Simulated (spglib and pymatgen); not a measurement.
**Eu(SbS2)2 in Pnma**

```cif
data_Eu4S16Sb8
_chemical_formula_sum 'Eu4 Sb8 S16'
_space_group_name_H-M_alt 'Pnma'
_space_group_IT_number 62
_space_group_name_Hall '-P 2ac 2n'
_cell_length_a 11.47656
_cell_length_b 4.00211
_cell_length_c 14.33088
_cell_angle_alpha 90.000
_cell_angle_beta 90.000
_cell_angle_gamma 90.000
loop_
_atom_site_label
_atom_site_type_symbol
_atom_site_symmetry_multiplicity
_atom_site_Wyckoff_symbol
_atom_site_fract_x
_atom_site_fract_y
_atom_site_fract_z
_atom_site_occupancy
Eu1 Eu 4 c 0.23684 0.75000 0.15183 1
Sb1 Sb 4 c 0.06822 0.25000 0.39082 1
Sb2 Sb 4 c 0.10910 0.25000 0.90564 1
S1 S 4 c 0.32462 0.25000 0.01096 1
S2 S 4 c 0.26104 0.25000 0.30211 1
S3 S 4 c 0.05642 0.25000 0.08708 1
S4 S 4 c 0.00804 0.25000 0.71365 1
```

Task: How many optical modes are there at Γ, of which symmetry, and which show in IR and Raman spectra?

Result: Point group mmm, 28 atoms in the primitive cell, 84 modes. Γ = 14Ag + 7B1g + 14B2g + 7B3g + 7Au + 14B1u + 7B2u + 14B3u. Acoustic: B1u + B2u + B3u. IR active: 13B1u + 6B2u + 13B3u. Raman active: 14Ag + 7B1g + 14B2g + 7B3g. Silent: 7Au. (Labels as in phonopy's character tables, standard setting.)

Task: Which tensor components does the point group allow?

Result: 
| Quantity | Value |
|---|---|
| Point group | mmm |
| Centre of inversion | yes |
| Chiral (Sohncke) group | no |
| Spontaneous polarisation | forbidden |
| Dielectric tensor | 3 independent; non-zero ε11, ε22, ε33 |
| Piezoelectric tensor | all zero |
| Elastic tensor | 9 independent; non-zero C11, C12, C13, C22, C23, C33, C44, C55, C66 |

(Cartesian frame: a along x, b in the xy plane; Voigt indices.)

Structure: Materials Project mp-1194437, relaxed with DFT. Analysis: spglib and pymatgen, 0.01 Å.
